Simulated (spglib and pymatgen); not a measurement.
# TaFe$_{2}$: a form to analyse

```
CELL_PARAMETERS angstrom
      4.86479     0.00000     0.00000
     -2.43240     4.21303     0.00000
      0.00000     0.00000     7.90553
ATOMIC_POSITIONS crystal
  Ta 0.66667 0.33333 0.44233
  Ta 0.33333 0.66667 0.55767
  Ta 0.33333 0.66667 0.94233
  Ta 0.66667 0.33333 0.05767
  Fe 0.33864 0.16932 0.75000
  Fe 0.66136 0.83068 0.25000
  Fe 0.16932 0.33864 0.25000
  Fe 0.83068 0.66136 0.75000
  Fe 0.83068 0.16932 0.75000
  Fe 0.16932 0.83068 0.25000
  Fe 0.00000 0.00000 0.00000
  Fe 0.00000 0.00000 0.50000
```

### Question
Give the reciprocal lattice vectors (with 2π) and the volume of the Brillouin zone.

### Answer
rows in 1/Å:
```
1.2916  0.7457  0.0000
0.0000  1.4914  0.0000
0.0000  0.0000  0.7948
```

Zone volume 1.531 Å⁻³.

### Question
How many irreducible k-points remain of a Γ-centred 5×5×3 mesh, with time reversal?

### Answer
10 of 75.

Coordinates from mp-568077 of the Materials Project (computed, not measured). (spglib and pymatgen; tolerance 0.01 Å.)
